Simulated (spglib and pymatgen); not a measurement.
**NdNiGe in Pnma**

Space group Pnma (No. 62); a = 7.238 Å, b = 4.325 Å, c = 7.267 Å, α = 90.00°, β = 90.00°, γ = 90.00°

```csv
atom,site,symmetry,x,y,z
Nd,4c,.m.,0.4863,0.2500,0.2019
Ni,4c,.m.,0.1850,0.2500,0.9191
Ge,4c,.m.,0.1914,0.7500,0.0900
```

Problem. Expand the sites to the full conventional cell.

Solution. 12 atoms, in fractional coordinates:

| atom | x | y | z |
|---|---|---|---|
| Nd | 0.0137 | 0.7500 | 0.7019 |
| Nd | 0.4863 | 0.2500 | 0.2019 |
| Nd | 0.5137 | 0.7500 | 0.7981 |
| Nd | 0.9863 | 0.2500 | 0.2981 |
| Ni | 0.1850 | 0.2500 | 0.9191 |
| Ni | 0.3150 | 0.7500 | 0.4191 |
| Ni | 0.6850 | 0.2500 | 0.5809 |
| Ni | 0.8150 | 0.7500 | 0.0809 |
| Ge | 0.1914 | 0.7500 | 0.0900 |
| Ge | 0.3086 | 0.2500 | 0.5900 |
| Ge | 0.6914 | 0.7500 | 0.4100 |
| Ge | 0.8086 | 0.2500 | 0.9100 |

The structure is the DFT-relaxed one (GGA, GGA+U or r2SCAN) of Materials Project entry mp-1210049. Worked out with spglib and pymatgen to 0.01 Å.
